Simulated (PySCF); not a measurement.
Gas-phase reaction: 3 SiH2Cl2 + SiCl = 2 H3SiSiCl3 + Cl

Computed with PySCF (xtb for GFN2) and rigid-rotor harmonic-oscillator thermochemistry at 1 bar. † marks an energy on the PBE0/def2-TZVP geometry and frequencies; other levels use their own. Open shells (unrestricted): SiCl (multiplicity 2), Cl (multiplicity 2); the rest are closed-shell singlets. GFN2 has no spin-polarisation term. Spin-orbit splitting is ignored; it lowers the true energy and changes the entropy of SiCl, Cl. B3LYP is the form with VWN-RPA correlation. H3SiSiCl3: computed as isolated molecules; such fragments, hydroxides, amides, oligomers or adducts are transient or little studied in the gas.

GFN2-xTB gives ΔH°(298 K) = 149 kJ.

Question: What do B3LYP/def2-TZVP†, M06-2X/def2-TZVP†, PBE0/def2-QZVP† give?

Answer: B3LYP/def2-TZVP†: 45 kJ; M06-2X/def2-TZVP†: 33 kJ; PBE0/def2-QZVP†: 17 kJ. For scale, ΔH°(298 K) is 149 kJ at this level, 25 kJ at ωB97M-V/def2-TZVP†, and runs from -8 to 149 kJ over the 19 levels computed († marks an energy on the PBE0/def2-TZVP geometry).
